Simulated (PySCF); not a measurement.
Gas-phase reaction: GeH3Cl + 2 Cl2 = GeHCl3 + 2 HCl

Method: PySCF energies plus ideal-gas RRHO corrections (1 bar). † marks an energy on the PBE0/def2-TZVP geometry and frequencies; other levels use their own. CCSD(T) freezes the core. 6-31G* has spherical d functions here. All species are closed-shell singlets. B3LYP is the form with VWN-RPA correlation. Ge: all electrons, no relativistic terms. CCSD(T) isn't extrapolated to the basis-set limit; its ΔH°(298 K) is -518.3 kJ in def2-SVP and -498.3 kJ in def2-TZVPP. The harmonic model lacks anharmonicity and excited electronic states, which grow with temperature; levels with a mode under 35 cm⁻¹ are left out.

```
level                ΔE electronic, kJ  ΔH°(298 K), kJ  ΔS°(298 K), J/K  ΔG°(800 K), kJ
-------------------  -----------------  --------------  ---------------  --------------
B3LYP/6-31G*                      -464            -462               -7            -460
B3LYP/def2-TZVP†                  -459            -457               -6            -456
CCSD(T)/def2-TZVPP†               -500            -498               -6            -497
PBE0/def2-SVP†                    -508            -507               -6            -505
PBE0/def2-TZVP                    -474            -472               -6            -471
ωB97M-V/def2-TZVP†                -480            -478               -6            -476
ωB97X-V/def2-TZVP†                -483            -481               -6            -479
```
ΔH° is lowest at PBE0/def2-SVP† and highest at B3LYP/def2-TZVP†. No reference value is set beside these.
